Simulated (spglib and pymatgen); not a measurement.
Space group Imma (No. 74); a = 4.7626 Å, b = 7.7625 Å, c = 8.3145 Å, α = 90.00°, β = 90.00°, γ = 90.00°

```csv
atom,site,symmetry,x,y,z
Sr,4e,mm2,0.0000,0.2500,0.0450
Ag,8h,m..,0.0000,0.0546,0.6623
```

Problem. Expand the sites to the full conventional cell.

Solution. 12 atoms, in fractional coordinates:

```json
[
 {"atom": "Sr", "x": "0.0000", "y": "0.2500", "z": "0.0450"},
 {"atom": "Sr", "x": "0.0000", "y": "0.7500", "z": "0.9550"},
 {"atom": "Sr", "x": "0.5000", "y": "0.2500", "z": "0.4550"},
 {"atom": "Sr", "x": "0.5000", "y": "0.7500", "z": "0.5450"},
 {"atom": "Ag", "x": "0.0000", "y": "0.0546", "z": "0.6623"},
 {"atom": "Ag", "x": "0.0000", "y": "0.4454", "z": "0.6623"},
 {"atom": "Ag", "x": "0.0000", "y": "0.5546", "z": "0.3377"},
 {"atom": "Ag", "x": "0.0000", "y": "0.9454", "z": "0.3377"},
 {"atom": "Ag", "x": "0.5000", "y": "0.0546", "z": "0.8377"},
 {"atom": "Ag", "x": "0.5000", "y": "0.4454", "z": "0.8377"},
 {"atom": "Ag", "x": "0.5000", "y": "0.5546", "z": "0.1623"},
 {"atom": "Ag", "x": "0.5000", "y": "0.9454", "z": "0.1623"}
]
```

Coordinates from mp-30356 of the Materials Project (computed, not measured). By spglib and pymatgen, symprec 0.01 Å.
